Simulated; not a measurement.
Input and output of a self-consistent single point for PdIn (P4mm, 2 atoms in the cell) (unnamed code).

Method of the run: PBE, PAW files (plane waves; the unnamed code).

```
CELL_PARAMETERS angstrom
      3.25975     0.00000     0.00000
      0.00000     3.25975     0.00000
      0.00000     0.00000     3.25975
ATOMIC_POSITIONS crystal
  In 0.50000 0.50000 0.51534
  Pd 0.00000 0.00000 0.00000
```

Reference input (self-consistent single point, DFT, PBE, plane waves, PAW files): basis.ecutwfc = 420 eV; kpoints.mp_grid.grid = 10 10 10; hamiltonian.xc = pbe; hamiltonian.pseudopotentials = {kind: paw} (the program's default PAW files); scf.occupations.method = gaussian; scf.occupations.width = 0.1 eV. This run's input differs from it in these lines:

Input for the unnamed code:
```diff
@@ -10,3 +10,3 @@
 basis:
-  ecutwfc: 420.0 eV
+  ecutwfc: 630.0 eV
 kpoints:
```

Output, abridged:

```
SCF iter   1: F=—  HF=-12575.056131 eV  |F-HF|=—  |Δ(HF+E_count)|=         —  Δρ=1.93e-1  dr2=1.81e1  ethr=3.10e-3  ⟨swp⟩=5.5  Hψ=11778  notcnv=0
all-band conjugate gradients solve this SCF's bands
preconditioner: auto → none
SCF iter   2: F=—  HF=-12573.380041 eV  |F-HF|=—  |Δ(HF+E_count)|=    1.68e0  Δρ=1.26e-1  dr2=8.52e0  ethr=3.10e-3  ⟨swp⟩=2.0  Hψ=4538  notcnv=0  defer=28
   [... lines left out ...]
SCF iter   6: F=—  HF=-12571.771586 eV  |F-HF|=—  |Δ(HF+E_count)|=   1.60e-4  Δρ=1.24e-4  dr2=8.60e-6  ethr=2.07e-6  ⟨swp⟩=2.0  Hψ=3366  notcnv=0  defer=39
SCF iter   7: F=—  HF=-12571.771565 eV  |F-HF|=—  |Δ(HF+E_count)|=   2.15e-5  Δρ=4.03e-5  dr2=8.82e-7  ethr=2.78e-8  ⟨swp⟩=2.0  Hψ=3282  notcnv=0  defer=39
SCF iter   8: F=—  HF=-12571.771564 eV  |F-HF|=—  |Δ(HF+E_count)|=   1.70e-7  Δρ=1.95e-5  dr2=2.34e-7  ethr=3.23e-10  ⟨swp⟩=7.2  Hψ=11959  notcnv=0
SCF iter   9: F=-12571.771564 eV  HF=-12571.771564 eV  |F-HF|=8.66e-9  |Δ(HF+E_count)|=   4.97e-8  Δρ=4.06e-6  dr2=1.01e-8  ethr=3.23e-10  ⟨swp⟩=4.1  Hψ=7681  notcnv=0
SCF 1 converged in 9 iterations: F = -12571.771564 eV  dr2 = 1.01e-8
Free energy (F): -12571.771564 eV
Internal energy: -12571.766381 eV  (E = F + TS)
E sigma→0 (E₀):  -12571.768973 eV
Entropy (-TS):   -0.005183 eV (-2.592 meV/atom)
Fermi energy:    17.108567 eV
--- Forces (eV/Å), atoms counted from 1 ---
  atom   1  In     0.00000000     0.00000000    -0.22090570
  atom   2  Pd     0.00000000     0.00000000     0.22089642
--- Stress (GPa, compression-positive) ---
        5.521924       0.000000       0.000000
        0.000000       5.521924       0.000000
        0.000000       0.000000       5.401378
  P = ⅓ Tr σ = 5.4817 GPa (54.817 kbar)
  The stress holds the Pulay correction. Without it, at fixed plane waves, as pw.x and ABINIT print it: P = 5.4762 GPa
```

The run converged in 9 iterations. Against the reference run the free energy drops by 1.5 meV/atom, the pressure moves little (5.51 to 5.48 GPa) and the largest force stays at 0.221 eV/Å.

The starting cell has typed, rounded lattice constants, without a prior relaxation at this level. Its lattice was rescaled by up to half a per cent. One atom was moved a little off its site on purpose. Spin polarisation is off. The unnamed code's pressure includes its estimate of the finite-basis (Pulay) stress.
